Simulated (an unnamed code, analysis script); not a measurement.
## BaMn2As2: magnetic anisotropy by several levels: cost of one run

unnamed code; unnamed-code DFT on spinors with self-consistent spin-orbit coupling, moments typed along an axis; PBE, PAW set soft_1; PAW set soft_1. The cell holds 5 atoms.

Input file input.yaml:

```yaml
crystal:
  lattice:
    - [-2.1318397545, 2.1318397545, 6.6904855244]
    - [2.1318397545, -2.1318397545, 6.6904855244]
    - [2.1318397545, 2.1318397545, -6.6904855244]
  atoms:
    - { symbol: Ba, position: [0.0, 0.0, 0.0] }
    - { symbol: Mn, position: [0.75, 0.25, 0.5], spin: 3.7, spin_axis: [0.0, 0.0, 1.0] }
    - { symbol: Mn, position: [0.25, 0.75, 0.5], spin: 3.7, spin_axis: [0.0, 0.0, -1.0] }
    - { symbol: As, position: [0.63807672, 0.63807672, 0.0] }
    - { symbol: As, position: [0.36192328, 0.36192328, 0.0] }
kpoints:
  mp_grid: { grid: [6, 6, 6] }
hamiltonian:
  xc: pbe
  pseudopotentials: { kind: paw_fr, paw: { folder: soft_1 } }
scf:
  occupations: { method: fermi_dirac, width: 0.05 }
  max_iter: 120
  convergence: { dr2_threshold: 1.0e-08 }
  lower_state_search: "off"
basis:
  ecutwfc: 420.0
magnetization:
  noncollinear: true
  spin_orbit: true
output:
  hubbard: { sites: [{ species: Mn, l: d }] }
  write_density: true
  write_potential: true
  elf: true
  volumetric_format: npy
```

Started as:

```sh
> dft run input.yaml --threads 2 --pin off --max-ram 5632MiB --backend cpu --events-out ev --progress --plain --runs-dir out
```

For reference, a run of the same kind (5 atoms, 75 k-points, 84 bands, 2,383 plane waves and two-component spinors; 14 SCF cycles) took 4.1 min and 1.7 GiB on the same hardware.

Q: Estimate wall time and peak memory on 2 threads of Arm Neoverse V1, shared host.

A cutoff of 420 eV is a sphere of radius 10.5 Å⁻¹, so a cell of 122 Å³ holds about V·G³/6π² = 2,377 plane waves. Symmetry cuts the 6×6×6 mesh from 216 to 41 points. The run has 41 k-points, 84 bands, 2,383 plane waves and two-component spinors. Taking the work of a cycle as k-points × spins × bands × plane waves, that is 0.55 times the reference, or 2.2 min at the reference's 14 cycles. The run needed as many. One copy of the wavefunctions takes 0.24 GiB at 16 bytes a coefficient, against 0.45 GiB in the reference; grids, projectors and work arrays come on top. Measured: about 2.6 min, with a peak of 1.3 GiB. The estimate holds within 25 %.

[Logs and program files are shortened in this print: banners, set-up blocks, solver, clock and traceback lines can be left out without a mark of their own.]

[Logs are printed without paths, hosts, clocks, repeated set-up lines and the standing remarks that a program may print on its own settings, such as how far it seeks lower states.]

[Hosts, paths, dates, database ids (printed as entryN), source tags and the programs' standing remarks are cut or masked in the printed files.]
